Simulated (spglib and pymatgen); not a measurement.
Film: Ce2(InSn)3, Pmmm (No. 47), a = 4.7418 Å, b = 4.8433 Å, c = 9.1788 Å, α = β = γ = 90.00°.

Substrate: SrTiO3, Pm-3m (No. 221), a = b = c = 3.9127 Å, α = β = γ = 90.00°; face (111).

Task: How well do low-index faces of Ce2(InSn)3 match SrTiO3 (111)? Give a small common cell within about 3 % in length and 1 % in angle.

Result: This is not unique; one that fits is lattice matching after Zur and McGill, cells up to 250 Å², about 3 % in length and 1 % in angle, strain as put on the film; geometry alone, chemistry at the interface ignored.

```tsv
film face	film meshes	substrate meshes	area (Å²)	side 1 (Å)	side 2 (Å)	angle (°)	strain 1 (%)	strain 2 (%)
(100)	none	–	–	–	–	–	–	–
(010)	none	–	–	–	–	–	–	–
(001)	6	5	132.6	9.58	14.64	70.9	-1.1	-2.6
(110)	none	–	–	–	–	–	–	–
```

SrTiO3: Coordinates from mp-5229 of the Materials Project (computed, not measured).

The structure is the DFT-relaxed one (GGA, GGA+U or r2SCAN) of Materials Project entry mp-1227310. (spglib and pymatgen; tolerance 0.01 Å.)
